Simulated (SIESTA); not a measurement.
How far to go with the SCF threshold: PbS (I4mm, 2 atoms in the cell)

```yaml
crystal:
  lattice:
    - [0.00000, 2.95515, 2.95515]
    - [2.95515, 0.00000, 2.95515]
    - [2.95515, 2.95515, 0.00000]
  atoms:
    - { symbol: Pb, position: [0.00846, 0.00846, 0.99154] }
    - { symbol: S, position: [0.50000, 0.50000, 0.50000] }
```

Level of theory: GGA PBEsol, numerical atomic orbitals TZP, PseudoDojo PBEsol standard norm-conserving potentials (rewritten from UPF to PSML) (SIESTA).

Base settings: XC.functional = GGA; XC.authors = PBEsol; potentials = PseudoDojo PBEsol standard; PAO.BasisSize = TZP; PAO.EnergyShift = 0.01 Ry; MeshCutoff = 300 Ry; kgrid.MonkhorstPack = 7 7 7; OccupationFunction = FD; ElectronicTemperature = 20 meV; MaxSCFIterations = 150.

In this ladder: SCF.DM.Tolerance = default; SCF.DM.Converge = false; SCF.H.Converge = false; SCF.FreeE.Converge = true.

The mesh stays at the base's, so the ladder's end is converged at best in this setting alone.

Only quantities that move along the ladder and can be compared are tabulated.

Core times come from one kind of shared machine, to one figure; runs under 30 s give none.

The starting cell has typed, rounded lattice constants, without a prior relaxation at this level. Its lattice was rescaled by up to half a per cent. One atom was moved a little off its site on purpose. Values carry the incompleteness of an atom-centred basis.

```tsv
SCF.FreeE.Tolerance	free energy less the last step's (meV/atom)	pressure (GPa)	core time / last (rough)
1.0E-01 eV	2.62	-0.19	–
1.0E-02 eV	0.01	-0.39	–
1.0E-03 eV	0.01	-0.38	–
1.0E-04 eV	0.01	-0.38	–
1.0E-05 eV	0.01	-0.38	–
1.0E-06 eV	0.00	-0.40	–
1.0E-07 eV	0.00	-0.40	–
1.0E-08 eV	0.00	-0.40	0.4
1.0E-10 eV	0.00	-0.40	0.7
1.0E-12 eV	0.00	-0.40	1
```

Coarsest SCF.FreeE.Tolerance that holds the free energy within 0.5 meV/atom of the last step, with all finer ones: 1.0E-02 eV; the step before is off by 2.6 meV/atom.

Coarsest SCF.FreeE.Tolerance that holds the pressure within 0.05 GPa of the last step, with all finer ones: 1.0E-02 eV; the step before is off by 0.21 GPa.
